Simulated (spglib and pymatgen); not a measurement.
```
KSb2
1.0
    7.13058    -2.14022     0.00000
    7.13058     2.14022     0.00000
   -0.63649     0.00000     7.08859
K Sb
2 4
Direct
  0.63174   0.63174   0.62790
  0.36826   0.36826   0.37210
  0.31379   0.31379   0.87106
  0.68621   0.68621   0.12894
  0.05430   0.05430   0.18136
  0.94570   0.94570   0.81864
```

Task: Give the reciprocal lattice vectors (with 2π) and the volume of the Brillouin zone.

Result: rows in 1/Å:
```
 0.4406  -1.4679   0.0396
 0.4406   1.4679   0.0396
 0.0000   0.0000   0.8864
```

Zone volume 1.146 Å⁻³.

Task: Reduce the Γ-centred 6×6×3 Monkhorst–Pack mesh by symmetry and time reversal: how many points are left?

Result: 34 of 108.

Structure: Materials Project mp-29055, relaxed with DFT. Analysis: spglib and pymatgen, 0.01 Å.
